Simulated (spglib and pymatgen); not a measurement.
Space group C2/c (No. 15); a = 10.0870 Å, b = 6.4727 Å, c = 12.6194 Å, α = γ = 90.00°, β = 102.70°

```csv
atom,site,symmetry,x,y,z
Ca,4e,2,0.0000,0.3740,0.2500
Ca,8f,1,0.0626,0.2595,0.0004
Ca,8f,1,0.1594,0.1107,0.7191
Ru,8f,1,0.2299,0.0920,0.4414
N,8f,1,0.3577,0.0341,0.3540
N,8f,1,0.2947,0.0316,0.5869
N,8f,1,0.0462,0.0375,0.3738
```

Primitive lattice vectors (Å):
```
 5.0435  -3.2363   0.0000
 5.0435   3.2363   0.0000
-2.7743   0.0000  12.3106
```

Q: Compute the reciprocal basis b1, b2, b3 (a_i·b_j = 2π δ_ij).

A: rows in 1/Å:
```
 0.6229  -0.9707   0.1404
 0.6229   0.9707   0.1404
 0.0000   0.0000   0.5104
```

Zone volume 0.6172 Å⁻³.

Q: How many irreducible k-points remain of a Γ-centred 4×4×2 mesh, with time reversal?

A: 14 of 32.

Structure: Materials Project mp-1029860, relaxed with DFT. By spglib and pymatgen, symprec 0.01 Å.
